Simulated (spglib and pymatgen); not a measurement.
## KCeF$_{4}$: one structure

Input:

```yaml
crystal:
  lattice:
    - [6.28851, 0.00000, 0.00000]
    - [0.00000, 3.76337, 0.00000]
    - [0.00000, 0.00000, 15.59749]
  atoms:
    - { symbol: K, position: [0.72250, 0.25000, 0.79786] }
    - { symbol: K, position: [0.27750, 0.75000, 0.20214] }
    - { symbol: K, position: [0.77750, 0.75000, 0.29786] }
    - { symbol: K, position: [0.22250, 0.25000, 0.70214] }
    - { symbol: Ce, position: [0.74859, 0.75000, 0.56190] }
    - { symbol: Ce, position: [0.25141, 0.25000, 0.43810] }
    - { symbol: Ce, position: [0.75141, 0.25000, 0.06190] }
    - { symbol: Ce, position: [0.24859, 0.75000, 0.93810] }
    - { symbol: F, position: [0.86339, 0.75000, 0.96298] }
    - { symbol: F, position: [0.13661, 0.25000, 0.03702] }
    - { symbol: F, position: [0.63661, 0.25000, 0.46298] }
    - { symbol: F, position: [0.36339, 0.75000, 0.53702] }
    - { symbol: F, position: [0.00761, 0.25000, 0.55962] }
    - { symbol: F, position: [0.99239, 0.75000, 0.44038] }
    - { symbol: F, position: [0.49239, 0.75000, 0.05962] }
    - { symbol: F, position: [0.50761, 0.25000, 0.94038] }
    - { symbol: F, position: [0.60084, 0.25000, 0.63717] }
    - { symbol: F, position: [0.39916, 0.75000, 0.36283] }
    - { symbol: F, position: [0.89916, 0.75000, 0.13717] }
    - { symbol: F, position: [0.10084, 0.25000, 0.86283] }
    - { symbol: F, position: [0.91177, 0.75000, 0.69467] }
    - { symbol: F, position: [0.08823, 0.25000, 0.30533] }
    - { symbol: F, position: [0.58823, 0.25000, 0.19467] }
    - { symbol: F, position: [0.41177, 0.75000, 0.80533] }
```

**Question.** Determine the space group and list the independent atoms.

**Answer.** Orthorhombic, point group mmm, Pearson symbol oP24; the primitive cell holds 24 atoms. Sites, in one of the equivalent choices of origin:

Space group Pnma (No. 62); a = 6.289 Å, b = 3.763 Å, c = 15.597 Å, α = β = γ = 90.00°

```json
[
 {"atom": "K", "site": "4c", "symmetry": ".m.", "x": "0.2225", "y": "0.2500", "z": "0.7021"},
 {"atom": "Ce", "site": "4c", "symmetry": ".m.", "x": "0.2514", "y": "0.2500", "z": "0.4381"},
 {"atom": "F", "site": "4c", "symmetry": ".m.", "x": "0.1366", "y": "0.2500", "z": "0.0370"},
 {"atom": "F", "site": "4c", "symmetry": ".m.", "x": "0.0076", "y": "0.2500", "z": "0.5596"},
 {"atom": "F", "site": "4c", "symmetry": ".m.", "x": "0.1008", "y": "0.2500", "z": "0.8628"},
 {"atom": "F", "site": "4c", "symmetry": ".m.", "x": "0.0882", "y": "0.2500", "z": "0.3053"}
]
```

The structure is the DFT-relaxed one (GGA, GGA+U or r2SCAN) of Materials Project entry mp-504644. By spglib and pymatgen, symprec 0.01 Å.
